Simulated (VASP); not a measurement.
# CdS (Hawleyite): structure and properties in VASP, part 2 of 3

What structure does CdS (Hawleyite) take at this level, and what are its properties? The start is a cell from a database of measured crystal structures.

VASP 6.6.1; rev-vdW-DF2; plane waves and PAW (Cd, S).

So far, gap on the k-mesh (eV): step 2 (relaxing cell and atoms (rev-vdW-DF2)) 0.944; step 3 (second relaxation) 0.944. The relaxed cell has a = 5.880 Å (conventional setting).

### Step 4. Density, ELF and potential (rev-vdW-DF2)

A single point on the relaxed cell gives a clean self-consistent state, with density, ELF and potential written out.

INCAR reads:

```
SYSTEM = CdS
PREC = Accurate
ENCUT = 400
EDIFF = 1E-06
NELM = 100
ISMEAR = 0
SIGMA = 0.05
LREAL = .FALSE.
ALGO = Normal
GGA = MK
AGGAC = 0
LUSE_VDW = .TRUE.
PARAM1 = 0.1234
PARAM2 = 0.711357
ZAB_VDW = -1.8867
LASPH = .TRUE.
NBANDS = 15
LORBIT = 11
LWAVE = .FALSE.
LCHARG = .TRUE.
ISIF = 2
LELF = .TRUE.
LVHAR = .TRUE.
```

POSCAR reads:

```
CdS
1.0
    0.0000000000      2.9398124640      2.9398124640
    2.9398124640      0.0000000000      2.9398124640
    2.9398124640      2.9398124640      0.0000000000
Cd S
1 1
Direct
    0.0000000000      0.0000000000      0.0000000000
    0.2500000000      0.2500000000      0.2500000000
```

KPOINTS reads:

```
Automatic mesh
0
Gamma
7 7 7
0 0 0
```

The projector-augmented-wave data sets are Cd and S (PBE family, release 64).

On the command line:

```bash
$ mpirun -np 2 vasp_std
```

The log of the run:

```text
[banner, memory and clock lines left out]
running    2 mpi-ranks, on    1 nodes
 distrk:  each k-point on    2 cores,    1 groups
 distr:  one band on    1 cores,    2 groups

 POSCAR found type information on POSCAR CdS
 POSCAR found :  2 types and       2 ions
 [... a notice as in an earlier step ...]

 [... a notice as in an earlier step ...]

 LDA part: xc-table for (Slater+PW92), standard interpolation
|                                                                             |
|           W    W    AA    RRRRR   N    N  II  N    N   GGGG   !!!           |
|           W    W   A  A   R    R  NN   N  II  NN   N  G    G  !!!           |
|           W    W  A    A  R    R  N N  N  II  N N  N  G       !!!           |
|           W WW W  AAAAAA  RRRRR   N  N N  II  N  N N  G  GGG   !            |
|           WW  WW  A    A  R   R   N   NN  II  N   NN  G    G                |
|           W    W  A    A  R    R  N    N  II  N    N   GGGG   !!!           |
|                                                                             |
|     The number of bands has been changed from the values supplied in        |
|     The orbitals not found in the WAVECAR file will be initialized with     |
|     random numbers, which is usually adequate. For correlated               |
|     calculations, however, you should redo the groundstate calculation.     |
|     I found NBANDS = 15. Now, NBANDS = 16.                                  |
|                                                                             |

 POSCAR, INCAR and KPOINTS ok, starting setup
 FFT: planning ... GRIDC
 FFT: planning ... GRID_SOFT
 FFT: planning ... GRID
 WAVECAR not read
 entering main loop
       N       E                     dE             d eps       ncg     rms          rms(c)
DAV:   1     0.942184096987E+02    0.94218E+02   -0.78398E+03   672   0.831E+02
DAV:   2     0.880425297576E+00   -0.93338E+02   -0.89177E+02   792   0.230E+02
DAV:   3    -0.245987313697E+01   -0.33403E+01   -0.33341E+01   736   0.453E+01
DAV:   4    -0.248012894247E+01   -0.20256E-01   -0.20254E-01   872   0.337E+00
DAV:   5    -0.248040367078E+01   -0.27473E-03   -0.27473E-03   744   0.367E-01    0.747E+00
DAV:   6    -0.195759062587E+01    0.52281E+00   -0.86600E-01   992   0.115E+01    0.606E+00
DAV:   7    -0.194095794066E+01    0.16633E-01   -0.17101E-01   808   0.287E+00    0.310E+00
DAV:   8    -0.193969725434E+01    0.12607E-02   -0.15224E-02   752   0.154E+00    0.253E-01
DAV:   9    -0.193943058651E+01    0.26667E-03   -0.15319E-03   784   0.572E-01    0.592E-02
DAV:  10    -0.193948920771E+01   -0.58621E-04   -0.17968E-04   752   0.123E-01    0.648E-02
DAV:  11    -0.193951695957E+01   -0.27752E-04   -0.46455E-05   768   0.624E-02    0.164E-02
DAV:  12    -0.193951225379E+01    0.47058E-05   -0.14056E-05   872   0.459E-02    0.708E-03
DAV:  13    -0.193951241529E+01   -0.16150E-06   -0.13539E-06   728   0.763E-03
   1 F= -.19395124E+01 E0= -.19395124E+01  d E =-.786965E-11
```

The job ended after 10 s (2 MPI ranks of AMD EPYC 9R45, shared host; peak memory 0.45 GiB; 20 s of CPU time).

Parts of OUTCAR (step 4):

```text
The static configuration has the point symmetry T_d .

 Found     20 irreducible k-points:

   k-points           NKPTS =     20   k-points in BZ     NKDIM =     20   number of bands    NBANDS=     16

   NELECT =      18.0000    total number of electrons

 E-fermi :   1.2168

 k-point     1 :       0.0000    0.0000    0.0000
  band No.  band energies     occupation
    ...
      5      -6.2177      2.00000
      6      -6.2177      2.00000
      7       1.0090      2.00000
      8       1.0090      2.00000
      9       1.0090      2.00000
     10       1.9528      0.00000
     11       7.4981      0.00000
     12       7.4981      0.00000
     13       7.4981      0.00000
     14      12.1259      0.00000
    ...

 k-point     2 :       0.1429    0.0000    0.0000
  band No.  band energies     occupation
    ...
      5      -6.2181      2.00000
      6      -6.2181      2.00000
      7      -0.2385      2.00000
      8       0.8595      2.00000
      9       0.8595      2.00000
     10       2.9670      0.00000
     11       7.1684      0.00000
     12       7.7393      0.00000
     13       7.7393      0.00000
     14      11.7394      0.00000
    ...

Total vdW correction in eV:      3.4047319

  Total        0.0063817      0.0063817      0.0063817      0.0000000      0.0000000      0.0000000
  in kB        0.2012155      0.2012155      0.2012155      0.0000000      0.0000000      0.0000000
  external PRESSURE =       0.2012155 kB  Pullay stress =       0.0000000 kB

 POSITION                                       TOTAL-FORCE (eV/Angst)
 -----------------------------------------------------------------------------------
      0.00000      0.00000      0.00000         0.000000      0.000000      0.000000
      1.46991      1.46991      1.46991        -0.000000     -0.000000     -0.000000
 -----------------------------------------------------------------------------------
    total drift:                                0.000000      0.000000      0.000000

  FREE ENERGIE OF THE ION-ELECTRON SYSTEM (eV)
  ---------------------------------------------------
  free  energy   TOTEN  =        -1.9395124153 eV

  energy  without entropy=       -1.9395124153  energy(sigma->0) =       -1.93951242

Total vdW correction in eV:      3.4047450

[... 8 parts as in an earlier step ...]

[... 5 further parts left out ...]
```

This step gave:

```yaml
scf_cycles: 13
bands: 16
fermi_energy: 1.217 eV
pressure: 0.02012 GPa
```

Valence electrons inside each PAW sphere by angular momentum. Sphere charges, by row:

```tsv
atom	s (e)	p (e)	d (e)	tot (e)
Cd1	0.427	0.315	9.558	10.3
S2	1.329	2.38	0	3.709
```

ELF in the ac plane of a cell with a along [110], b along [-110] and c along [001] of the cube at fractional y = 0.000, with atoms of Cd and S within 0.2 Å of it. It is the smooth field of the valence electrons, not physical close to the nuclei.

Ten even steps from '0' (0.01) to '9' (0.86), each cell a mean:
```
01225775220001247873210
12259999522122379997322
22489889832222699899622
12699559962114897479831
02699669962014897589841
01589999851003799999730
00368998630001478987410
00125665210000145654100
00001221000000011211000
00000000000000000000000
00000000000000000000000
10000000000110000000001
11100000011111100000111
22210000122222210001222
02321111232012211111221
00222332220001223332210
```
Columns run along a (8.3 Å), rows up along c (5.9 Å), edges of the conventional cell, whose origin can differ from the input's. Atoms in or near the plane, at fractional coordinates: Cd at (0.50, 0.00), Cd at (0.00, 0.00), S at (0.75, 0.75), S at (0.25, 0.75).

Valence density in the ac plane of a cell with a along [110], b along [-110] and c along [001] of the cube at fractional y = 0.000, with atoms of Cd and S within 0.2 Å of it. It is the smooth field of the valence electrons, not physical close to the nuclei.

Ten steps, logarithmic in the rise over the least value, from '0' (0.0 e/Å³) to '9' (8.7 e/Å³), each cell a mean:
```
98532332358997423332479
76434444346775344444357
43345555433443355555334
12345335432112355155321
01245445421011355455311
00134554310001245554210
00123443210000123432100
00011221100000012221000
00000000000000000000000
00000000000000000000000
00000000000000000000000
10000000000110000000001
22100000012221100000112
54210000124553200000235
87421001247886310001368
98521111368997421112479
```
Columns run along a (8.3 Å), rows up along c (5.9 Å), edges of the conventional cell, whose origin can differ from the input's. Atoms in or near the plane, at fractional coordinates: Cd at (0.50, 0.00), Cd at (0.00, 0.00), S at (0.75, 0.75), S at (0.25, 0.75).

Electrostatic potential energy in the ac plane of a cell with a along [110], b along [-110] and c along [001] of the cube at fractional y = 0.000, with atoms of Cd and S within 0.2 Å of it. With pseudopotentials it is smooth inside the atoms' cores, unlike the true potential.

Ten even steps from '0' (-70 eV) to '9' (5 eV), each cell a mean:
```
77899999887777899999877
77898778987778897789887
88985115898888972027988
99971002899999950005999
99982003899999950006999
99997337999999985358999
99999889999999999899999
99999999999999999999999
99999999999999999999999
99999999999999999999999
99999999999999999999999
99999999999999999999999
99999999999999999999999
88899999988888999999988
77899999987777899999877
77889999877777899999877
```
Columns run along a (8.3 Å; values clipped at the 3rd and 97th percentile), rows up along c (5.9 Å), edges of the conventional cell, whose origin can differ from the input's. Atoms in or near the plane, at fractional coordinates: Cd at (0.50, 0.00), Cd at (0.00, 0.00), S at (0.75, 0.75), S at (0.25, 0.75).

In this run the pressure is 0.02 GPa, small enough to go on.

### Step 5. Band structure (rev-vdW-DF2)

The mesh alone shows little of the dispersion and can miss band extrema, so KPOINTS_OPT adds a path through the symmetry points after the self-consistent cycle.

Edit INCAR of step 4 so:

```diff
@@ -16,8 +16,6 @@
 LASPH = .TRUE.
-NBANDS = 15
+NBANDS = 21
 LORBIT = 11
 LWAVE = .FALSE.
-LCHARG = .TRUE.
-ISIF = 2
-LELF = .TRUE.
-LVHAR = .TRUE.
+LCHARG = .FALSE.
+KPAR = 2
```

POSCAR is that of step 4.

KPOINTS is that of step 4.

KPOINTS_OPT reads:

```
Line mode
16
Line-mode
Reciprocal
  0.00000000   0.00000000   0.00000000 GAMMA
  0.50000000   0.00000000   0.50000000 X

  0.50000000   0.00000000   0.50000000 X
  0.50000000   0.25000000   0.75000000 W

  0.50000000   0.25000000   0.75000000 W
  0.37500000   0.37500000   0.75000000 K

  0.37500000   0.37500000   0.75000000 K
  0.00000000   0.00000000   0.00000000 GAMMA

  0.00000000   0.00000000   0.00000000 GAMMA
  0.50000000   0.50000000   0.50000000 L

  0.50000000   0.50000000   0.50000000 L
  0.62500000   0.25000000   0.62500000 U

  0.62500000   0.25000000   0.62500000 U
  0.50000000   0.25000000   0.75000000 W

  0.50000000   0.25000000   0.75000000 W
  0.50000000   0.50000000   0.50000000 L

  0.50000000   0.50000000   0.50000000 L
  0.37500000   0.37500000   0.75000000 K

  0.62500000   0.25000000   0.62500000 U
  0.50000000   0.00000000   0.50000000 X
```

On the command line:

```bash
$ mpirun -np 2 vasp_std
```

The log of the run:

```text
[... set-up lines as in an earlier step ...]
 entering main loop
       N       E                     dE             d eps       ncg     rms          rms(c)
DAV:   1     0.100158744275E+03    0.10016E+03   -0.76999E+03   896   0.634E+02
DAV:   2     0.154160225858E+01   -0.98617E+02   -0.92530E+02   935   0.191E+02
DAV:   3    -0.245872423306E+01   -0.40003E+01   -0.39792E+01  1015   0.399E+01
DAV:   4    -0.248020761170E+01   -0.21483E-01   -0.21481E-01   953   0.287E+00
DAV:   5    -0.248040605698E+01   -0.19845E-03   -0.19844E-03  1020   0.256E-01    0.747E+00
DAV:   6    -0.195735149260E+01    0.52305E+00   -0.52934E-01  1114   0.876E+00    0.612E+00
DAV:   7    -0.194104908314E+01    0.16302E-01   -0.15825E-01   980   0.216E+00    0.306E+00
DAV:   8    -0.193967462424E+01    0.13745E-02   -0.13134E-02   930   0.112E+00    0.281E-01
DAV:   9    -0.193943782248E+01    0.23680E-03   -0.12033E-03  1004   0.428E-01    0.624E-02
DAV:  10    -0.193948876462E+01   -0.50942E-04   -0.17271E-04   940   0.107E-01    0.612E-02
DAV:  11    -0.193951409501E+01   -0.25330E-04   -0.53599E-05   910   0.424E-02    0.223E-02
DAV:  12    -0.193951231894E+01    0.17761E-05   -0.41360E-06   980   0.165E-02    0.760E-03
DAV:  13    -0.193951235935E+01   -0.40409E-07   -0.76780E-07   788   0.500E-03
   1 F= -.19395124E+01 E0= -.19395124E+01  d E =-.201772E-11
 Start KPOINTS_OPT (optional k-point list driver)
k-point batch [1-20\160]
       N       E                     dE             ncg
DAV:   1     0.335633130995E+03   -0.64474E+04      872
DAV:   2    -0.168920342255E+04   -0.20248E+04      976
DAV:   3    -0.177109836913E+04   -0.81895E+02      970
DAV:   4    -0.177150830397E+04   -0.40993E+00      973
DAV:   5    -0.177151183307E+04   -0.35291E-02     1006
DAV:   6    -0.177151187783E+04   -0.44764E-04      999
DAV:   7    -0.177151187847E+04   -0.63465E-06      890
[...]
k-point batch [141-160\160]
       N       E                     dE             ncg
DAV:   1     0.193767343216E+03   -0.11324E+05      880
DAV:   2    -0.177739615885E+04   -0.19712E+04      974
DAV:   3    -0.185394124821E+04   -0.76545E+02     1020
DAV:   4    -0.185434636783E+04   -0.40512E+00      960
DAV:   5    -0.185434993284E+04   -0.35650E-02     1031
DAV:   6    -0.185434998016E+04   -0.47320E-04      987
DAV:   7    -0.185434998088E+04   -0.72451E-06      986
```

Wall time 32 s (2 MPI ranks); peak memory 0.6 GiB; 62 s of CPU time.

Parts of OUTCAR (step 5):

```text
   k-points           NKPTS =     20   k-points in BZ     NKDIM =     20   number of bands    NBANDS=     21

   NELECT =      18.0000    total number of electrons

 E-fermi :   1.2247

 k-point     1 :       0.0000    0.0000    0.0000
  band No.  band energies     occupation
    ...
      5      -6.2174      2.00000
      6      -6.2174      2.00000
      7       1.0089      2.00000
      8       1.0089      2.00000
      9       1.0089      2.00000
     10       1.9528      0.00000
     11       7.4982      0.00000
     12       7.4982      0.00000
     13       7.4982      0.00000
     14      12.1260      0.00000
    ...

Total vdW correction in eV:      3.4047491

  Total        0.0055131      0.0055131      0.0055131      0.0000000     -0.0000000     -0.0000000
  in kB        0.1738261      0.1738261      0.1738261      0.0000000     -0.0000000     -0.0000000
  external PRESSURE =       0.1738261 kB  Pullay stress =       0.0000000 kB

  FREE ENERGIE OF THE ION-ELECTRON SYSTEM (eV)
  ---------------------------------------------------
  free  energy   TOTEN  =        -1.9395123594 eV

  energy  without entropy=       -1.9395123594  energy(sigma->0) =       -1.93951236

Total vdW correction in eV:      3.4047505

[... 9 parts as in an earlier step ...]

[... 8 further parts left out ...]
```

Spin-orbit coupling is off here; it would split degenerate levels.

This step gave:

- bands: 21
- Fermi energy: 1.225 eV
- pressure: 0.01738 GPa
- least gap on mesh and path: 0.9438 eV
- least direct gap on mesh and path: 0.9438 eV

Electronic bands along the path, in eV, zero at the valence-band top; v1 is the highest filled band, c1 the lowest empty one:

```tsv
point	v4	v3	v2	v1	c1	c2	c3	c4
Γ	-7.23	0.00	0.00	0.00	0.94	6.49	6.49	6.49
0.53 of the way	-7.18	-2.48	-1.07	-1.07	3.54	4.63	8.22	8.22
X	-6.81	-3.88	-1.81	-1.81	3.46	4.23	8.97	10.52
0.47 of the way	-6.73	-3.85	-1.99	-1.96	4.08	4.64	8.56	8.95
W	-6.64	-3.82	-2.19	-2.13	5.26	5.33	7.09	7.95
0.53 of the way	-6.67	-3.83	-2.39	-1.71	4.56	5.32	7.72	8.38
K	-6.68	-3.85	-2.46	-1.47	4.12	5.31	8.32	8.93
0.53 of the way	-7.18	-2.57	-1.18	-0.35	3.26	5.94	6.77	7.14
Γ	-7.23	0.00	0.00	0.00	0.94	6.49	6.49	6.49
0.53 of the way	-7.22	-2.66	-0.42	-0.42	2.67	6.22	7.00	7.00
L	-6.87	-4.30	-0.72	-0.72	2.86	6.94	6.94	7.25
0.47 of the way	-6.79	-4.11	-1.63	-0.98	3.82	5.92	7.51	7.57
U	-6.68	-3.85	-2.46	-1.47	4.12	5.31	8.32	8.93
0.53 of the way	-6.66	-3.83	-2.37	-1.77	4.68	5.32	7.59	8.31
W	-6.64	-3.82	-2.19	-2.13	5.26	5.33	7.09	7.95
0.47 of the way	-6.75	-3.99	-1.97	-1.23	4.33	5.67	7.04	8.36
L	-6.87	-4.30	-0.72	-0.72	2.86	6.94	6.94	7.25
0.47 of the way	-6.79	-4.11	-1.63	-0.98	3.82	5.92	7.51	7.57
K	-6.68	-3.85	-2.46	-1.47	4.12	5.31	8.32	8.93
jump to U	-6.68	-3.85	-2.46	-1.47	4.12	5.31	8.32	8.93
0.47 of the way	-6.75	-3.87	-2.11	-1.71	3.78	4.57	8.72	9.82
X	-6.81	-3.88	-1.81	-1.81	3.46	4.23	8.97	10.52
```

Of the projections kept (Cd, S), the largest for each band there; the rest of the weight can lie on other orbitals:

```tsv
point	v4	v3	v2	v1	c1	c2	c3	c4
Γ	Cd 1.00	S 0.80	S 0.80	S 0.80	Cd 0.56	Cd 0.99	Cd 0.99	Cd 0.99
X	Cd 0.93	Cd 0.53	S 0.79	S 0.79	Cd 0.78	Cd 0.73	S 0.80	Cd 0.54
W	Cd 0.93	S 0.52	S 0.78	S 0.71	Cd 0.52	S 0.58	Cd 0.74	Cd 0.53
K	Cd 0.93	S 0.52	S 0.73	S 0.78	Cd 0.74	S 0.53	S 0.73	Cd 0.62
Γ	Cd 1.00	S 0.80	S 0.80	S 0.80	Cd 0.56	Cd 0.99	Cd 0.99	Cd 0.99
L	Cd 0.95	S 0.59	S 0.79	S 0.79	Cd 0.69	Cd 0.90	Cd 0.90	S 0.79
```

The path finds the gap of the mesh within 0.02 eV, so the mesh comes close to both band edges.

(Continued in part 3 of 3.)

[Lines on the potential files, build, host, timing and source positions are cut from VASP's logs without a mark.]

[Logs are printed without paths, hosts, clocks, repeated set-up lines and the standing remarks that a program may print on its own settings, such as how far it seeks lower states.]

[Hosts, paths, dates, database ids (printed as entryN), source tags and the programs' standing remarks are cut or masked in the printed files.]

[A measured line is paired with the nearest computed mode of its activity, which favours agreement.]

[In band tables of VASP the shares of atoms and orbitals are scaled to a sum of 1 inside the atoms' spheres.]
